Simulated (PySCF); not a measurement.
C4H8Si, SMILES C=C[SiH2]C=C. Atoms are numbered in the order given.

```xyz
13

Si     0.0000     0.0000     0.6639
C     -1.4740     0.4662    -0.3945
C     -2.6437    -0.1825    -0.3446
C      1.4740    -0.4662    -0.3945
C      2.6437     0.1825    -0.3446
H     -0.4190    -1.1453     1.5284
H      0.4190     1.1453     1.5284
H     -1.3775     1.3037    -1.0996
H     -3.4953     0.0972    -0.9771
H     -2.8046    -1.0280     0.3360
H      1.3775    -1.3037    -1.0996
H      3.4953    -0.0972    -0.9771
H      2.8046     1.0280     0.3360
```

Geometry optimised at ωB97X-D3(BJ)/def2-SVP. Other conformers were not sampled.

These are HF/pcSseg-1 (PySCF) values and carry that method's errors.

GIAO shieldings, no solvent; atoms alike by connectivity are averaged. δ = σ(ref) − σ: ²⁹Si against TMS (σ = 393.8 ppm); ¹³C against TMS (σ = 192.6 ppm); ¹H against TMS (σ = 31.99 ppm), references at their B3LYP-D3(BJ)/def2-TZVP geometries, non-relativistic.

Problem. Estimate the chemical shifts. (Estimate from the structure and the level; the computed values follow.)

Solution. 
| nucleus | atoms | count | δ (ppm) |
|---|---|---|---|
| ²⁹Si | Si1 | 1 | -30.1 |
| ¹³C | C3, C5 | 2 | 148.0 |
| ¹³C | C2, C4 | 2 | 143.0 |
| ¹H | H9, H10, H12, H13 | 4 | 6.58 |
| ¹H | H8, H11 | 2 | 6.47 |
| ¹H | H6, H7 | 2 | 4.51 |
